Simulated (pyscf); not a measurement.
8 organic steps of one kind (hydrogen abstraction, radical): barrier in kcal/mol, from the separated reactants or the lowest minimum found. PySCF, gas phase, ωB97X-D3(BJ)/def2-SVP geometries. Functionals in def2-TZVP; the last column is ωB97M-D3(BJ)/def2-TZVP. Rows were drawn at random from the steps of this kind and element class whose saddle was verified and whose references are stable.

```tsv
step	PBE	PBE0-D3(BJ)	r²SCAN	ωB97M-D3(BJ)
`[CH3][C]([F])[F]` [doublet] + `[ClH]` → `[CH3][CH]([F])[F]` + `[Cl]` [doublet]	-5.2	-2.4	-3.3	0.8
`[CH]1[CH2][CH2]1` [doublet] + `[H][H]` → `[CH2]1[CH2][CH2]1` + `[H]` [doublet]	2.4	3.9	4.9	6.5
`[CH]=[CH2]` [doublet] + `[NH3]` -> `[CH2]=[CH2]` + `[NH2]` [doublet]	3.5	7.1	6.6	10.4
`[CH3][NH2]` + `[CH3]` [doublet] → `[CH2][NH2]` [doublet] + `[CH4]`	5.5	9.2	9.6	13.0
`[CH3][NH][CH3]` + `[H]` [doublet] → `[CH3][N][CH3]` [doublet] + `[H][H]`	0.5	4.3	-0.8	7.1
`[CH]#[C][CH3]` + `[H]` [doublet] -> `[CH]#[C][CH2]` [doublet] + `[H][H]`	2.9	6.2	1.9	9.6
`[CH3][NH2]` + `[CH3]` [doublet] → `[CH3][NH]` [doublet] + `[CH4]`	3.8	8.0	7.4	11.9
`[CH3][OH]` + `[CH3]` [doublet] → `[CH2][OH]` [doublet] + `[CH4]`	4.5	8.3	8.5	12.2
```

Differences from the last column (kcal/mol): PBE: mean -6.7, median -6.7, mean size 6.7, lower in 8 of 8; PBE0-D3(BJ): mean -3.4, median -3.4, mean size 3.4, lower in 8 of 8; r²SCAN: mean -4.6, median -4.0, mean size 4.6, lower in 8 of 8. PBE is closest for row 2 (4.1 kcal/mol apart) and farthest for row 7 (8.1 kcal/mol). PBE, r²SCAN and M06-2X carry no added dispersion term. The last column is a level with limits of its own. Each barrier is that of the saddle found. Left out: the spin-orbit lowering of Cl.
